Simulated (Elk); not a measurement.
A self-consistent single point of WSi2 (P1, 3 atoms in the cell) with Elk.

Level of theory: PBE, all-electron FP-LAPW, Elk's shipped species files, default APW+lo basis (Elk).

The change in words: atoms moved at random. Reference geometry:
```yaml
crystal:
  lattice:
    - [-1.61078, 1.61078, 3.92909]
    - [1.61078, -1.61078, 3.92909]
    - [1.61078, 1.61078, -3.92909]
  atoms:
    - { symbol: Si, position: [0.66500, 0.66500, 0.00000] }
    - { symbol: Si, position: [0.33500, 0.33500, 0.00000] }
    - { symbol: W, position: [0.00000, 0.00000, 0.00000] }
```

Reference input (self-consistent single point, DFT, PBE, all-electron FP-LAPW, Elk's shipped species files, default APW+lo basis): xctype = 20; swidth = 0.00499791 Ha; ngridk = 10 10 10; maxscl = 100. This run's input differs from it in these lines:

```diff
@@ -21,7 +21,7 @@
   2
-  0.6650000000  0.6650000000  0.0000000000    0.0 0.0 0.0
-  0.3350000000  0.3350000000  0.0000000000    0.0 0.0 0.0
+  0.6513220000  0.6326770000  -0.0336080000    0.0 0.0 0.0
+  0.3247690000  0.3495630000  0.0007240000    0.0 0.0 0.0
   'W.in'
   1
-  0.0000000000  0.0000000000  0.0000000000    0.0 0.0 0.0
+  0.0239090000  0.0177610000  0.0328840000    0.0 0.0 0.0
```

Log, with long lists cut:

```
│ Self-consistent loop started │
│ Loop number : 1 │
 total energy                :     -16744.2077603
│ Loop number : 2 │
 total energy                :     -16744.5462199
RMS change in Kohn-Sham potential (target) :   0.5002456466     (  0.1000000000E-05)
Absolute change in total energy (target)   :   0.3384596292     (  0.1000000000E-03)
│ Loop number : 3 │
 total energy                :     -16743.8716182
RMS change in Kohn-Sham potential (target) :   0.4743688611     (  0.1000000000E-05)
Absolute change in total energy (target)   :   0.5899868300     (  0.1000000000E-03)
│ Loop number : 4 │
   [... lines left out ...]
Absolute change in total energy (target)   :   0.1665970231E-03 (  0.1000000000E-03)
│ Loop number : 14 │
 total energy                :     -16746.4347671
RMS change in Kohn-Sham potential (target) :   0.1198090161E-06 (  0.1000000000E-05)
Absolute change in total energy (target)   :   0.1354225133E-03 (  0.1000000000E-03)
│ Loop number : 15 │
 total energy                :     -16746.4347762
RMS change in Kohn-Sham potential (target) :   0.6622852819E-07 (  0.1000000000E-05)
Absolute change in total energy (target)   :   0.4292323501E-04 (  0.1000000000E-03)
Convergence targets achieved

│ Loop number : 16 │

Energies :
 Fermi                       :     0.472725800598
 total energy                :     -16746.4347746

Density of states at Fermi energy :    8.886052844
 (states/Hartree/unit cell)

Estimated indirect band gap :   0.3887767670E-02
 from k-point    724 to k-point    538
Estimated direct band gap   :   0.1524401394E-01
 at k-point    465

Charges :
 core                        :    66.00000000
 valence                     :    36.00000000
 interstitial                :    5.876971027
 muffin-tins (core leakage)
  species :    1 (Si)
   atom    1                 :    11.83683493     (  0.3453053386E-02)
   atom    2                 :    11.80970319     (  0.3434282336E-02)
  species :    2 (W)
   atom    1                 :    72.47649086     (  0.5877082714E-06)
 total in muffin-tins        :    96.12302897
 total calculated charge     :    101.9861652
 total charge                :    102.0000000
 error                       :   0.1383482697E-01

│ Self-consistent loop stopped │
```

The run converged in 16 iterations. The count includes the last loop, which Elk runs after its targets are met. 

The starting cell has typed, rounded lattice constants, without a prior relaxation at this level. Its lattice was rescaled by a random factor within 2.5 % of one. For this run, on top of that: atoms moved at random. Spin-orbit coupling is off. Spin polarisation is off. Values depend on the basis (sphere radii, cutoffs, local orbitals), which need not be converged. The log's line on a gap gives a spacing of levels on this mesh, which the program prints for metals too.

Cost on one core of a shared machine: roughly 8 min.
